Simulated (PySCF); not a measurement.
Gas-phase reaction: 5 C2H4O (ethylene oxide) = 3 HCHO (formaldehyde) + C3H8 + 2 CH3CO (acetyl)

Computed with PySCF (xtb for GFN2) and rigid-rotor harmonic-oscillator thermochemistry at 1 bar. Table values come from the NASA 1993 polynomials. † marks an energy on the PBE0/def2-TZVP geometry and frequencies; other levels use their own. CCSD(T) freezes the core. Open shells (unrestricted): CH3CO (acetyl) (multiplicity 2); the rest are closed-shell singlets. GFN2 has no spin-polarisation term. CCSD(T) isn't extrapolated to the basis-set limit; its ΔH°(298 K) is -283.5 kJ in def2-SVP and -207.6 kJ in def2-TZVPP. The harmonic model lacks anharmonicity and excited electronic states, which grow with temperature; levels with a mode under 35 cm⁻¹ are left out. Internal rotation in C3H8, CH3CO (acetyl) is treated as a harmonic vibration of one conformer, which makes the entropy rough. The table's entry may be an old estimate for C2H4O (ethylene oxide), CH3CO (acetyl) (not checked at source).

log10 K (1 bar standard state):

| T (K) | table | CCSD(T)/def2-TZVPP† | GFN2-xTB | HF/def2-TZVP† |
|---|---|---|---|---|
| 600 | 31.6 | 31.5 | -18.1 | 45.1 |
| 1200 | 22.4 | 22.7 | -1.9 | 29.5 |
| 1800 | 19.1 | 19.7 | 3.3 | 24.2 |
| 2000 | 18.5 | 19.0 | 4.4 | 23.1 |
| 2500 | 17.2 | 17.9 | 6.2 | 21.2 |
Ten kJ in ΔG° is worth 0.87 decades in K at 600 K and 0.21 at 2500 K.
